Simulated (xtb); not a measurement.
GeH3O4, SMILES [O][Ge]([OH])([OH])[OH] (connectivity only; charge and spin as stated), charge -1, multiplicity 1. All values are semi-empirical tight-binding results from xtb (GFN2-xTB unless named), good for trends rather than for accurate numbers. Geometry optimised at GFN2-xTB. The spin state was assumed, not searched. The isomer is the one that the SMILES or the coordinates give; other isomers of the formula were not compared. The values are those of a single conformer.

Optimised geometry:

Bonds (Å): O1–Ge2 1.615, Ge2–O3 1.832, Ge2–O4 1.830, Ge2–O5 1.785, O3–H6 0.952, O4–H7 0.952, O5–H8 0.953. Angles (°): O1–Ge2–O3 114.1, O1–Ge2–O4 114.6, O1–Ge2–O5 121.7, O3–Ge2–O4 102.2, O3–Ge2–O5 100.9, O4–Ge2–O5 100.6, Ge2–O3–H6 107.2, Ge2–O4–H7 107.5, Ge2–O5–H8 106.6.
Charge -1, spin multiplicity 1.

For metal compounds this method's bond lengths and energies can be far off.

The point group as xtb finds it is Cs and the orbital gap is 6.96 eV. The zero-point energy is 25.3 kcal/mol and the G − E(el) at 298.15 K (modified RRHO) is 5.1 kcal/mol.

Computed atomic charges and the Wiberg bond orders between heavy atoms:
charges (e) O1 -0.58, Ge2 0.45, O3 -0.57, O4 -0.56, O5 -0.54, H6 0.26, H7 0.26, H8 0.28. Bond orders O1–Ge2 1.65, Ge2–O3 0.89, Ge2–O4 0.89, Ge2–O5 0.95.
